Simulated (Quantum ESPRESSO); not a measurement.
Field gradients of Rb₂YTlI₆ from the PAW reconstruction of the field gradient on a scalar-relativistic PBE ground state (a modified build of Quantum ESPRESSO, JTH datasets). The input of pw.x:

```
&CONTROL
  calculation = 'scf'
  prefix = 'x'
  pseudo_dir = './pseudo'
  outdir = './out'
  tprnfor = .true.
/
&SYSTEM
  ibrav = 0
  nat = 10
  ntyp = 4
  ecutwfc = 40
  ecutrho = 160
  occupations = 'fixed'
  nbnd = 46
/
&ELECTRONS
  conv_thr = 1e-11
/
ATOMIC_SPECIES
Rb 85.468 Rb.GGA_PBE-JTH.UPF
Y 88.906 Y.GGA_PBE-JTH.UPF
Tl 204.380 Tl.GGA_PBE-JTH.UPF
I 126.904 I.GGA_PBE-JTH.UPF
CELL_PARAMETERS angstrom
    0.000000000000     6.401005000000     6.401005000000
    6.401005000000     0.000000000000     6.401005000000
    6.401005000000     6.401005000000     0.000000000000
ATOMIC_POSITIONS crystal
Rb     0.750000000000     0.750000000000     0.750000000000
Rb     0.250000000000     0.250000000000     0.250000000000
Y      0.000000000000     0.000000000000    -0.000000000000
Tl     0.500000000000     0.500000000000     0.500000000000
I      0.763610000000     0.236390000000     0.236390000000
I      0.236390000000     0.763610000000     0.763610000000
I      0.236390000000     0.763610000000     0.236390000000
I      0.763610000000     0.236390000000     0.763610000000
I      0.236390000000     0.236390000000     0.763610000000
I      0.763610000000     0.763610000000     0.236390000000
K_POINTS automatic
3 3 3 0 0 0
```
The geometry is a computed Materials Project entry, not a measured one. It is Rb2YTlI6 in Fm-3m; whether this form has been observed was not checked. Stability against distortions was not tested. The run has no spin polarisation.

Vzz is the sum of three terms, each taken along its main axis: the smooth valence density, the ions (nucleus and frozen core) with the augmentation charges of all other spheres, and the all-electron minus smooth density in the atom's own sphere. The split hangs on the datasets.  Cores are frozen. I had no test against all-electron runs. Spin–orbit coupling is left out, a limit on I.

| site | smooth valence density | ions and other spheres | own sphere | Vzz (a.u.) |
|---|---|---|---|---|
| I (atoms 5, 6, 7, 8, 9, 10) | -0.126 | 0.146 | [?] | [?] |

Some entries are withheld; supply them.


- I (atoms 5, 6, 7, 8, 9, 10), own sphere: 1.922
- I (atoms 5, 6, 7, 8, 9, 10), Vzz (a.u.): 1.943
